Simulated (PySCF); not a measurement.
GeH₆MgOSi, SMILES [SiH3][O][Mg][GeH3]. Heavy atoms are numbered as in [Mg:1]([GeH3:2])[O:6][SiH3:7]. Hydrogens are named by the atom that carries them.

Coordinates come from a B3LYP-D3(BJ)/def2-SVP optimisation. The structure was generated by enumeration; whether it is a known compound was not checked. Other conformers were not sampled.

Level of theory: PBE/pcSseg-1 (PySCF).

GIAO shieldings, no solvent; atoms alike by connectivity are averaged. δ = σ(ref) − σ: ⁷³Ge against GeH4 (σ = 1614.4 ppm); ¹H against TMS (σ = 31.49 ppm); ¹⁷O against H2O (σ = 334.3 ppm); ²⁹Si against TMS (σ = 335.4 ppm), references at their B3LYP-D3(BJ)/def2-TZVP geometries, non-relativistic.

Computed chemical shifts:
| nucleus | atoms | count | δ (ppm) |
|---|---|---|---|
| ⁷³Ge | Ge2 (GeH3) | 1 | -136.6 |
| ¹H | H on Si7 | 3 | 5.68 |
| ¹H | H on Ge2 | 3 | 3.38 |
| ¹⁷O | O6 | 1 | 16.7 |
| ²⁹Si | Si7 (SiH3) | 1 | -45.8 |
